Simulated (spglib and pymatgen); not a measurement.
Cs2KTbCl6 in Fm-3m

Space group Fm-3m (No. 225); a = b = c = 11.3750 Å, α = β = γ = 90.00°

```
atom  site  symmetry       x       y       z
----  ----  --------  ------  ------  ------
K       4b      m-3m  0.5000  0.5000  0.5000
Cs      8c      -43m  0.2500  0.2500  0.2500
Tb      4a      m-3m  0.0000  0.0000  0.0000
Cl     24e      4m.m  0.0000  0.0000  0.2332
```

Question: How many optical modes are there at Γ, of which symmetry, and which show in IR and Raman spectra?

Answer: Point group m-3m, 10 atoms in the primitive cell, 30 modes. Γ = A1g + Eg + T1g + 2T2g + 5T1u + T2u. Acoustic: T1u. IR active: 4T1u. Raman active: A1g + Eg + 2T2g. Silent: T1g + T2u. (Labels as in phonopy's character tables, standard setting.)

Question: Can this crystal be polar, piezoelectric or chiral, and how many independent tensor components has it?

Answer: 
- Point group = m-3m
- Centre of inversion = yes
- Chiral (Sohncke) group = no
- Spontaneous polarisation = forbidden
- Dielectric tensor = 1 independent; non-zero ε11, ε22, ε33
- Piezoelectric tensor = all zero
- Elastic tensor = 3 independent; non-zero C11, C12, C13, C22, C23, C33, C44, C55, C66

(Cartesian frame: a along x, b in the xy plane; Voigt indices.)

The structure is the DFT-relaxed one (GGA, GGA+U or r2SCAN) of Materials Project entry mp-580631. By spglib and pymatgen, symprec 0.01 Å.
